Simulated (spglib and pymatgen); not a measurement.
ScCu4Sn: a form to analyse

```cif
data_Cu16Sc4Sn4
_chemical_formula_sum 'Sc4 Cu16 Sn4'
_space_group_name_H-M_alt 'F-43m'
_space_group_IT_number 216
_space_group_name_Hall 'F -4 2 3'
_cell_length_a 7.10488
_cell_length_b 7.10488
_cell_length_c 7.10488
_cell_angle_alpha 90.000
_cell_angle_beta 90.000
_cell_angle_gamma 90.000
loop_
_atom_site_label
_atom_site_type_symbol
_atom_site_symmetry_multiplicity
_atom_site_Wyckoff_symbol
_atom_site_fract_x
_atom_site_fract_y
_atom_site_fract_z
_atom_site_occupancy
Sc1 Sc 4 a 0.00000 0.00000 0.00000 1
Cu1 Cu 16 e 0.37444 0.37444 0.37444 1
Sn1 Sn 4 d 0.75000 0.75000 0.75000 1
```

List the strongest reflections for neutron radiation (λ = 1.5401 Å).

Simulated powder pattern, neutron, λ = 1.5401 Å (kinematic, ideal powder, no thermal factors, coherent scattering alone; the 30 strongest lines at most, above 1 %, up to 2θ = 90°):

| 2θ (°) | I/Imax (%) | hkl |
|---|---|---|
| 21.64 | 3.5 | (111) |
| 25.04 | 2.7 | (200) |
| 35.70 | 28 | (220) |
| 42.13 | 100 | (311) |
| 44.10 | 37 | (222) |
| 51.38 | 3.3 | (400) |
| 56.38 | 1.6 | (331) |
| 57.99 | 2.8 | (420) |
| 64.14 | 21 | (422) |
| 68.55 | 61 | (511)+(333) |
| 75.63 | 59 | (440) |
| 79.76 | 2.3 | (531) |
| 81.13 | 2.1 | (442)+(600) |
| 86.55 | 15 | (620) |

Coordinates from mp-1072944 of the Materials Project (computed, not measured). By spglib and pymatgen, symprec 0.01 Å.
